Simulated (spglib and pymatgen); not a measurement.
**KZrPdF₇: one structure**

Space group Pnna (No. 52); a = 11.6079 Å, b = 8.1359 Å, c = 6.5320 Å, α = β = γ = 90.00°

```json
[
 {"atom": "K", "site": "4c", "symmetry": "..2", "x": "0.2500", "y": "0.0000", "z": "0.7316"},
 {"atom": "Zr", "site": "4d", "symmetry": "2..", "x": "0.4079", "y": "0.2500", "z": "0.2500"},
 {"atom": "Pd", "site": "4d", "symmetry": "2..", "x": "0.0992", "y": "0.2500", "z": "0.2500"},
 {"atom": "F", "site": "8e", "symmetry": "1", "x": "0.9540", "y": "0.1806", "z": "0.0517"},
 {"atom": "F", "site": "4d", "symmetry": "2..", "x": "0.5824", "y": "0.2500", "z": "0.2500"},
 {"atom": "F", "site": "8e", "symmetry": "1", "x": "0.2548", "y": "0.2063", "z": "0.0667"},
 {"atom": "F", "site": "8e", "symmetry": "1", "x": "0.3946", "y": "0.0108", "z": "0.3522"}
]
```

List the spots of the zero-order Laue zone for the beam along [100].

one of each Friedel pair, out to 0.66 1/Å (kinematic intensities, thin crystal, no double diffraction; above 0.5 % of the strongest):

| hkl | g (1/Å) | d (Å) | I (%) |
|---|---|---|---|
| 020 | 0.246 | 4.068 | 66 |
| 002 | 0.306 | 3.266 | 83 |
| 022 | 0.393 | 2.547 | 10 |
| 0 2 -2 | 0.393 | 2.547 | 10 |
| 031 | 0.399 | 2.505 | 16 |
| 0 3 -1 | 0.399 | 2.505 | 16 |
| 013 | 0.475 | 2.103 | 6.7 |
| 0 1 -3 | 0.475 | 2.103 | 6.7 |
| 040 | 0.492 | 2.034 | 100 |
| 042 | 0.579 | 1.727 | 50 |
| 0 4 -2 | 0.579 | 1.727 | 50 |
| 004 | 0.612 | 1.633 | 30 |
| 051 | 0.633 | 1.579 | 1.6 |
| 0 5 -1 | 0.633 | 1.579 | 1.6 |
| 024 | 0.660 | 1.515 | 24 |
| 0 2 -4 | 0.660 | 1.515 | 24 |

Coordinates from mp-14985 of the Materials Project (computed, not measured). Worked out with spglib and pymatgen to 0.01 Å.
